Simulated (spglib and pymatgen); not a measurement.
Total pair distribution g(r) of the ideal crystal, all pairs weighted alike, broadened by a Gaussian of σ = 0.08 Å:

```
r (Å) | g(r)
      1.6 |  0.00
      1.7 |  0.02
      1.8 | ### 0.24
      1.9 | ############# 1.22
      2.0 | ###################### 2.10
      2.1 | ########### 1.00
      2.2 | # 0.11
      2.3 | # 0.05
      2.4 | #### 0.35
      2.5 | ########### 1.05
      2.6 | ############# 1.23
      2.7 | ################ 1.53
      2.8 | ############################## 2.82
      2.9 | #################### 1.92
      3.0 | ################### 1.75
      3.1 | ############## 1.32
      3.2 | ########## 0.95
      3.3 | ########### 1.04
      3.4 | ################ 1.52
      3.5 | ############### 1.43
      3.6 | ######## 0.75
      3.7 | ## 0.17
      3.8 | ## 0.23
      3.9 | ############## 1.31
      4.0 | ################## 1.72
      4.1 | ##### 0.48
      4.2 | # 0.05
      4.3 | ### 0.32
      4.4 | ########### 1.07
      4.5 | ########## 0.91
      4.6 | ###### 0.58
      4.7 | ############# 1.26
      4.8 | ################### 1.75
      4.9 | ################## 1.65
      5.0 | ############### 1.40
      5.1 | ############ 1.09
      5.2 | ############ 1.11
      5.3 | ############ 1.11
      5.4 | ######## 0.73
      5.5 | ####### 0.63
      5.6 | ########## 0.95
      5.7 | ##### 0.52
      5.8 | ## 0.21
      5.9 | ####### 0.62
      6.0 | ######## 0.78
```

Problem. To which candidate does the pair distribution belong?
(A) Sr2NbFeO6, Fm-3m (No. 225), a = b = c = 8.0470 Å, α = β = γ = 90.00°
(B) SrPr3(FeO3)4, Pm (No. 6), a = 5.5503 Å, b = 7.8562 Å, c = 5.6114 Å, α = γ = 90.00°, β = 90.18°
(C) Sr4Ru6ClO18, I23 (No. 197), a = b = c = 9.3543 Å, α = β = γ = 90.00°
(D) Sr2FeClO3, P4/nmm, origin choice 1 (No. 129), a = b = 3.9745 Å, c = 14.4614 Å, α = β = γ = 90.00°

Solution. D, Sr2FeClO3, P4/nmm, origin choice 1 (No. 129), a = b = 3.9745 Å, c = 14.4614 Å, α = β = γ = 90.00°

Other candidates: SrPr3(FeO3)4, DFT-relaxed, Materials Project mp-1218104; Sr2NbFeO6, DFT-relaxed, Materials Project mp-1218741; Sr4Ru6ClO18, DFT-relaxed, Materials Project mp-1193929.

Structure: Materials Project mp-630641, relaxed with DFT. By spglib and pymatgen, symprec 0.01 Å.
